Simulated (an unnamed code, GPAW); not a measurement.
**Geometry or basis: what sets the conductance of a Li chain with two Ti atoms in line**

Wanted: T(E) of a Li chain with two Ti atoms in line at a relaxed geometry in two programs, beside the unrelaxed structure.

Main program and level: GPAW 26.7.0 and the unnamed code; unnamed-code plane waves; relaxation of the junction with the lead ends held; PAW set soft_1, in the first sound run; inputs show where later runs differ.

Report form: the programs' logs are mostly left out.

### 1. The structure

The cell holds 14 atoms: 12 Li and 2 Ti. Its edges and angles: a = 9.000 Å, b = 9.000 Å, c = 39.899 Å, α = 90.0°, β = 90.0°, γ = 90.0°. Regions: left lead, 6 atoms (6 Li); channel, 2 atoms (2 Ti); right lead, 6 atoms (6 Li). Vacuum lies along a and b. The structure is stacked along c, and the current runs across the ab planes.

### 2. Relaxing the atoms

Transmission follows bond lengths closely, so the atoms between the held lead ends are relaxed first, from a slightly shaken start that lets symmetry break.

File input.yaml:

```yaml
crystal:
  lattice:
    - [9.0, 0.0, 0.0]
    - [0.0, 9.0, 0.0]
    - [0.0, 0.0, 39.8992]
  atoms:
    - { symbol: Li, position: [0.5, 0.5, 0.0369681598] }
    - { symbol: Li, position: [0.5, 0.5, 0.1109044793] }
    - { symbol: Li, position: [0.5, 0.5, 0.1848407988] }
    - { symbol: Li, position: [0.5, 0.5, 0.2587771183] }
    - { symbol: Li, position: [0.5023183992, 0.4967350861, 0.3315303387] }
    - { symbol: Li, position: [0.4902500981, 0.4988225595, 0.4075878261] }
    - { symbol: Ti, position: [0.5001102421, 0.5017061468, 0.4719467344] }
    - { symbol: Ti, position: [0.4970595138, 0.5088409557, 0.5281632903] }
    - { symbol: Li, position: [0.5012451769, 0.5091319361, 0.5932643368] }
    - { symbol: Li, position: [0.5003809817, 0.4982937349, 0.6675380909] }
    - { symbol: Li, position: [0.5, 0.5, 0.7412228817] }
    - { symbol: Li, position: [0.5, 0.5, 0.8151592012] }
    - { symbol: Li, position: [0.5, 0.5, 0.8890955207] }
    - { symbol: Li, position: [0.5, 0.5, 0.9630318402] }
kpoints:
  mp_grid: { grid: [1, 1, 2] }
hamiltonian:
  xc: pbe
  pseudopotentials: { kind: paw, paw: { folder: soft_1 } }
scf:
  occupations: { method: fermi_dirac, width: 0.1 }
relax:
  f_tol: 0.03
  max_steps: 80
  constraints: [{ sites: [0, 1, 2, 3, 10, 11, 12, 13] }]
```

Started as:

```bash
dft run input.yaml --threads 4 --pin off --max-ram 8192MiB --backend cpu --events-out ev --progress --plain --runs-dir out
```

It took 46 s on 4 threads of Intel Xeon Platinum 8488C (Sapphire Rapids), shared host; peak memory 2.7 GiB.

The steps of the relaxation:

```
step  energy less that of the first step (eV)  largest force component (eV/Å)
   1                                   0.0000                          3.6602
   2                                  -0.7274                          2.4554
   3                                  -0.9454                          1.5005
   4                                  -1.0263                          1.3519
   5                                  -1.1104                          0.1730
   6                                  -1.1610                          0.0649
   7                                  -1.1874                          0.0280
   8                                  -1.1920                          0.0120
   9                                  -1.1930                          0.0055
  10                                  -1.1944                          0.0112
```

The atoms that moved most (Å):

```
atom      dx      dy      dz  length
 Li5   1.194  -0.046  -0.013   1.195
Li10  -0.457  -1.041   0.013   1.137
 Li6  -0.388  -0.055  -0.380   0.546
 Li9   0.272   0.314   0.254   0.487
 Ti8   0.064  -0.001  -0.230   0.239
 Ti7  -0.074  -0.006   0.132   0.151
```

Final coordinates:

```cif
data_structure
_symmetry_space_group_name_H-M 'P 1'
_symmetry_Int_Tables_number 1
_cell_length_a 9.0000
_cell_length_b 9.0000
_cell_length_c 39.8992
_cell_angle_alpha 90.000
_cell_angle_beta 90.000
_cell_angle_gamma 90.000
_cell_volume 3231.84
loop_
_atom_site_label
_atom_site_type_symbol
_atom_site_fract_x
_atom_site_fract_y
_atom_site_fract_z
_atom_site_occupancy
Li1 Li 0.50000 0.50000 0.03697 1
Li2 Li 0.50000 0.50000 0.11090 1
Li3 Li 0.50000 0.50000 0.18484 1
Li4 Li 0.50000 0.50000 0.25878 1
Li5 Li 0.63497 0.49162 0.33120 1
Li6 Li 0.44715 0.49268 0.39805 1
Ti7 Ti 0.49188 0.50100 0.47525 1
Ti8 Ti 0.50418 0.50873 0.52240 1
Li9 Li 0.53150 0.54404 0.59964 1
Li10 Li 0.44955 0.38265 0.66787 1
Li11 Li 0.50000 0.50000 0.74122 1
Li12 Li 0.50000 0.50000 0.81516 1
Li13 Li 0.50000 0.50000 0.88910 1
Li14 Li 0.50000 0.50000 0.96303 1
```

This step gave:

| Property | Result |
| --- | --- |
| free energy | -7436.8123 eV |
| smearing term TS | 0.4464 eV |
| symmetry operations | 1 |

The relaxation lowered the energy of the cell by 1.19 eV.

### 3. Plane waves, PBE

A plane-wave run comes first: its basis does not favour the atoms, so it serves as the reference for the orbital bases.

This step: unnamed-code plane waves; Landauer transmission by layers, zero bias; PAW set soft_1 (unnamed code).

File input.yaml:

```yaml
crystal:
  lattice:
    - [9.0, 0.0, 0.0]
    - [0.0, 9.0, 0.0]
    - [0.0, 0.0, 39.8992]
  atoms:
    - { symbol: Li, position: [0.5, 0.5, 0.0369681598] }
    - { symbol: Li, position: [0.5, 0.5, 0.1109044793] }
    - { symbol: Li, position: [0.5, 0.5, 0.1848407988] }
    - { symbol: Li, position: [0.5, 0.5, 0.2587771183] }
    - { symbol: Li, position: [0.6349699564, 0.491620804, 0.3312019671] }
    - { symbol: Li, position: [0.4471535623, 0.4926758708, 0.398051774] }
    - { symbol: Ti, position: [0.4918773995, 0.5009989346, 0.4752475679] }
    - { symbol: Ti, position: [0.5041833744, 0.5087276466, 0.5224006897] }
    - { symbol: Li, position: [0.5314979063, 0.5440426913, 0.5996392081] }
    - { symbol: Li, position: [0.4495506453, 0.3826470681, 0.6678695406] }
    - { symbol: Li, position: [0.5, 0.5, 0.7412228817] }
    - { symbol: Li, position: [0.5, 0.5, 0.8151592012] }
    - { symbol: Li, position: [0.5, 0.5, 0.8890955207] }
    - { symbol: Li, position: [0.5, 0.5, 0.9630318402] }
kpoints:
  mp_grid: { grid: [1, 1, 2] }
hamiltonian:
  xc: pbe
  pseudopotentials: { kind: paw, paw: { folder: soft_1 } }
scf:
  occupations: { method: fermi_dirac, width: 0.1 }
output:
  transmission:
    leads: [[0, 1]]
    e_range: [-2, 2]
    de: 0.025
    kmesh: [1, 1]
    reduced_basis: true
  write_potential: true
  write_density: true
  volumetric_format: npy
  elf: true
```

It took 55 s on 4 threads; peak memory 2.7 GiB; 3 min of CPU time.

This step gave:

```
lead level                                              : 0 eV from the Fermi level
transmission at the Fermi level (one spin)              : 0.9200
open channels of the lead at the Fermi level (one spin) : 1
step of the potential along the lead                    : 5 meV
offset of the lead                                      : 0 Å
filling of the lead less its bulk value, in size        : 9.5 meV
conductance                                             : 0.9139 G₀
```

One spin. Transmission, zone mean against energy, zero at the Fermi level:

```
energy (eV)  transmission, zone mean
     -2.000                        0
     -1.800                        0
     -1.600                        0
     -1.400                        0
     -1.200                        0
     -1.000                        0
     -0.800                        0
     -0.775                    0.678
     -0.600                    0.226
     -0.400                    0.153
     -0.200                    0.920
     -0.100                    0.948
      0.000                    0.920
      0.200                    0.702
      0.400                    0.444
      0.600                    0.320
      0.800                    0.311
      1.000                    0.432
      1.200                    0.738
      1.250                    0.761
      1.400                        0
      1.525                     1.35
      1.600                     1.09
      1.800                     1.10
      1.950                     1.67
      2.000                     1.73
```

One spin. Table of open channels, zone mean by energy, zero at the Fermi level:

```
energy (eV)  open channels, zone mean
     -0.800                         0
     -0.700                         1
     -0.600                         1
     -0.500                         1
     -0.400                         1
     -0.300                         1
     -0.200                         1
     -0.100                         1
      0.000                         1
      0.100                         1
      0.200                         1
      0.300                         1
      0.400                         1
      0.500                         1
      0.600                         1
      0.700                         1
      0.800                         1
      0.900                         1
      1.000                         1
      1.100                         1
      1.200                         1
      1.300                         1
      1.400                         0
      1.500                         2
      1.600                         2
      1.700                         2
      1.800                         2
      1.900                         2
      2.000                         2
```

Crystal 0, spin -, k parallel (0, 0); distinct values, listed up to 1.5 1/Å. Im kz of the slowest decaying states against energy, zero at the Fermi level:

```
energy (eV)  decay 1 (Å⁻¹)  decay 2 (Å⁻¹)  decay 3 (Å⁻¹)  decay 4 (Å⁻¹)
     -2.000          0.642          0.961           1.18           1.21
     -1.800          0.589          0.933           1.15           1.19
     -1.600          0.529          0.904           1.13           1.16
     -1.400          0.461          0.875           1.10           1.14
     -1.200          0.380          0.844          0.844           1.08
     -1.000          0.275          0.812           1.05           1.10
     -0.800         0.0764          0.779           1.02           1.07
     -0.600          0.744          0.997           1.05           1.19
     -0.400          0.707          0.969           1.02           1.17
     -0.200          0.669          0.939          0.995           1.14
      0.000          0.628          0.909          0.968           1.12
      0.200          0.584          0.877          0.940           1.10
      0.400          0.537          0.844          0.912           1.07
      0.600          0.485          0.810          0.883           1.05
      0.800          0.427          0.775          0.852           1.02
      1.000          0.359          0.737          0.821          0.997
      1.200          0.275          0.698          0.788          0.970
      1.400         0.0453          0.150          0.656          0.754
      1.600          0.137          0.611          0.719          0.914
      1.800          0.178          0.562          0.681          0.885
      2.000          0.204          0.508          0.642          0.855
```

Crystal 0, spin -, k parallel (0, 0). Re kz of states that move upwards against energy, zero at the Fermi level:

```
energy (eV)  channel 1 (Å⁻¹)  channel 2 (Å⁻¹)
     -0.800                -                -
     -0.600            0.255                -
     -0.400            0.371                -
     -0.200            0.460                -
      0.000            0.536                -
      0.200            0.605                -
      0.400            0.669                -
      0.600            0.730                -
      0.800            0.792                -
      1.000            0.855                -
      1.200            0.928                -
      1.400                -                -
      1.600            0.176            0.176
      1.800            0.290            0.290
      2.000            0.371            0.371
```

The electrostatic potential energy of an electron (with the applied field's), less the Fermi level, planar mean oscillates, so the rows of the table below give means over windows of 2.88 Å about each position, cut where the curve ends. Its maxima inside the range that stand out by 2 % of the span (Å: eV): 3.0: 3.22, 5.9: 3.21, 8.9: 3.18, 11.8: 3.04, 14.6: 2.86, 17.3: 3.21, 19.9: 2.80, 22.5: 3.22, 25.3: 2.89, 28.1: 3.06, 31.0: 3.18, 34.0: 3.21, 36.9: 3.22. Its minima: 1.5: 2.38, 4.4: 2.37, 7.4: 2.36, 10.3: 2.27, 13.3: 2.18, 15.8: 2.24, 18.9: 1.57, 20.8: 1.58, 23.9: 2.25, 26.6: 2.19, 29.6: 2.28, 32.5: 2.37, 35.5: 2.37, 38.4: 2.38.

Electrostatic potential energy of an electron (with the applied field's), less the Fermi level, planar mean against z; means over each step:

```
z (Å)  electrostatic potential energy of an electron (with the applied field's), less the Fermi level, planar mean (eV)
 1.44                                                                                                              2.88
 4.32                                                                                                              2.88
 7.20                                                                                                              2.86
10.08                                                                                                              2.78
12.96                                                                                                              2.67
15.84                                                                                                              2.72
18.72                                                                                                              2.41
21.60                                                                                                              2.50
24.48                                                                                                              2.68
27.36                                                                                                              2.71
30.24                                                                                                              2.81
33.12                                                                                                              2.87
36.00                                                                                                              2.88
38.88                                                                                                              2.81
```

The valence density, planar mean oscillates, so the rows of the table below give means over windows of 2.96 Å about each position, cut where the curve ends. Its maxima inside the range that stand out by 2 % of the span (Å: e/Å³): 1.5: 0.0461, 4.4: 0.0461, 7.4: 0.0461, 10.3: 0.0460, 13.2: 0.0452, 15.8: 0.0444, 18.9: 0.134, 20.8: 0.135, 23.9: 0.0461, 26.6: 0.0457, 29.6: 0.0460, 32.5: 0.0461, 35.5: 0.0461, 38.4: 0.0461. Its minima: 3.5: 0.00464, 5.3: 0.00463, 8.3: 0.00473, 11.2: 0.00455, 15.1: 0.00440, 16.6: 0.00551, 19.9: 0.0357, 23.2: 0.00546, 24.8: 0.00431, 28.7: 0.00450, 31.6: 0.00473, 34.6: 0.00463, 36.4: 0.00464.

Valence density, planar mean against z; means over each step:

z (Å), valence density, planar mean (e/Å³) and a bar from the least value:
```
     1.48      0.013 
     4.44      0.013 
     7.40      0.013 
    10.36      0.013 
    13.32      0.013 
    16.28      0.013 
    19.24      0.069 ##############################
    22.20      0.033 ###########
    25.16      0.015 #
    28.12      0.013 
    31.08      0.013 
    34.04      0.013 
    37.00      0.013
```

ELF in the ca plane at fractional y = 0.492, with atoms of Li and Ti within 0.2 Å of it. It is the smooth field of the valence electrons, not physical close to the nuclei.

Ten even steps from '0' (0.07 × 1e-1) to '9' (9.94 × 1e-1), each cell a mean:
```
00001233333322110000000000000000000000000000
00123456655544321100000000000000000000000000
11235678776666553210000000011100000001111111
23457889887677775321000000123321000112322222
45578999864468887532110000245532101234544333
66789999610016998754321001357752111357765555
88889998200002899866542101267752112578876567
98889996028711799877764200147741002589853478
85347996049921799888885200025520002589510049
51001798116502998657885211223333421488100017
11440399510017983102785236663256752376013106
03992189964479950120385246664266662377013107
12871189999999811893176236664256762378200028
30110299999999811993177225653344531379621279
72001699999999810330287311113431001378876799
97435788888899830000598410014652001368877899
98765677766778752125898520136774101256766789
87654454444556654457887421136775210134555677
76433322222333433456775311135664200012233456
54321111111122222345543110123442100001112234
22111000001111111122321000011221000000001112
10000000000000000001110000000000000000000001
00000000111000000000000000000000000000000000
00000011221110000000000000000000000000000000
```
Columns run along c (16.0 Å, from fractional 0.24 to 0.64 of the cell), rows up along a (9.0 Å). Atoms in or near the plane, at fractional coordinates: Li at (0.26, 0.50), Li at (0.33, 0.63), Li at (0.40, 0.45), Ti at (0.48, 0.49), Ti at (0.52, 0.50).

Valence density in the ca plane at fractional y = 0.492, with atoms of Li and Ti within 0.2 Å of it. It is the smooth field of the valence electrons, not physical close to the nuclei.

Values in units of 1e0 e/Å³, 13 rows by 16 columns, each cell a mean:
```
0.0 0.0 0.0 0.0 0.0 0.0 0.0 0.0 0.0 0.0 0.0 0.0 0.0 0.0 0.0 0.0
0.0 0.0 0.0 0.0 0.0 0.0 0.0 0.0 0.0 0.0 0.0 0.0 0.0 0.0 0.0 0.0
0.0 0.0 0.0 0.0 0.0 0.0 0.0 0.0 0.0 0.0 0.0 0.0 0.0 0.0 0.0 0.0
0.0 0.0 0.0 0.1 0.1 0.0 0.0 0.0 0.0 0.0 0.0 0.0 0.0 0.0 0.0 0.0
0.0 0.0 0.0 2.4 1.7 0.0 0.0 0.0 0.0 0.1 0.1 0.1 0.1 0.0 0.0 0.0
0.3 0.4 0.1 0.4 0.3 0.0 0.0 0.1 0.1 2.2 1.0 3.3 0.6 0.1 0.4 0.1
1.6 2.2 0.0 0.0 0.0 0.0 2.1 0.2 0.3 7.7 2.8 7.5 1.3 0.1 0.3 0.1
0.1 0.1 0.0 0.0 0.0 0.0 2.5 0.2 0.2 1.8 0.7 1.1 0.2 0.0 0.0 0.0
0.0 0.0 0.0 0.0 0.0 0.0 0.0 0.0 0.0 0.1 0.1 0.1 0.0 0.0 0.0 0.0
0.0 0.0 0.0 0.0 0.0 0.0 0.0 0.0 0.0 0.0 0.0 0.0 0.0 0.0 0.0 0.0
0.0 0.0 0.0 0.0 0.0 0.0 0.0 0.0 0.0 0.0 0.0 0.0 0.0 0.0 0.0 0.0
0.0 0.0 0.0 0.0 0.0 0.0 0.0 0.0 0.0 0.0 0.0 0.0 0.0 0.0 0.0 0.0
0.0 0.0 0.0 0.0 0.0 0.0 0.0 0.0 0.0 0.0 0.0 0.0 0.0 0.0 0.0 0.0
```
Columns run along c (16.0 Å, from fractional 0.24 to 0.64 of the cell), rows up along a (9.0 Å). Atoms in or near the plane, at fractional coordinates: Li at (0.26, 0.50), Li at (0.33, 0.63), Li at (0.40, 0.45), Ti at (0.48, 0.49), Ti at (0.52, 0.50).

Electrostatic potential energy in the ca plane at fractional y = 0.492, with atoms of Li and Ti within 0.2 Å of it. With pseudopotentials it is smooth inside the atoms' cores, unlike the true potential.

Ten even steps from '0' (-35 eV) to '9' (1 eV), each cell a mean:
```
99999999999999999999999999999999999999999999
99999999999999999999999999999999999999999999
99999999999999999999999999999999999999999999
99999999999999999999999999999999999999999999
99999999999999999999999999999999999999999999
99999999988889999999999999999999999999999999
99999999876678999999999999999999999999999999
99999998741158999999999999999999999999999999
99889998720047999999999988888887789999988889
88778998741158999999999975347742258999876789
85226899876688998888999851003400016899742578
72004899998899987436899730000100005899742578
73015899999999985002799830000200016899876789
87557899999999984002799851003631147999988899
98888999999999987436899986457876678999999999
99999999999999998778999998889998899999999999
99999999999999999889999999999999999999999999
99999999999999999999999999999999999999999999
99999999999999999999999999999999999999999999
99999999999999999999999999999999999999999999
99999999999999999999999999999999999999999999
99999999999999999999999999999999999999999999
99999999999999999999999999999999999999999999
99999999999999999999999999999999999999999999
```
Columns run along c (16.0 Å, from fractional 0.24 to 0.64 of the cell; values clipped at the 3rd and 97th percentile), rows up along a (9.0 Å). Atoms in or near the plane, at fractional coordinates: Li at (0.26, 0.50), Li at (0.33, 0.63), Li at (0.40, 0.45), Ti at (0.48, 0.49), Ti at (0.52, 0.50).

T at the Fermi level is 0.920 of 1 open channels a spin.

[end of part 1 of 3]

[Logs are printed without paths, hosts, clocks, repeated set-up lines and the standing remarks that a program may print on its own settings, such as how far it seeks lower states.]

[Hosts, paths, dates, database ids (printed as entryN), source tags and the programs' standing remarks are cut or masked in the printed files.]
